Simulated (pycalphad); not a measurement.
Computed with pycalphad from the COST 507 light-alloy database (1999), at 1 atm. The database dates from 1999; later assessments differ in places, in temperatures and in the compounds included. Amounts are mole fractions of atoms.

Question: Give the equilibrium state of Al-8.42Ti (at.%) at 1475 K.

Answer: 
```
T = 1475.00 K, P = 101325 Pa, N = 1 mol of atoms
G = -87191 J/mol, H = 35960 J/mol, S = 83.49 J/(mol K)  (SER reference)
chemical potentials (J/mol): Al -81547, Ti -148580
phase             fraction      x(Al)      x(Ti)
LIQUID              0.8986     0.9346     0.0654
AL3M_D022           0.1014     0.7489     0.2511
```

Question: Give the equilibrium state of Al-8.42Ti (at.%) at 750 K.

Answer: FCC_A1, fraction 0.669, with 0.22 Ti at.%; AL3M_D022, fraction 0.331, with 25.0 Ti at.%.

Database names, with the compositions (at.%) that they take in these runs: AL3M_D022: Al 75 Ti 25. FCC_A1 is fcc.
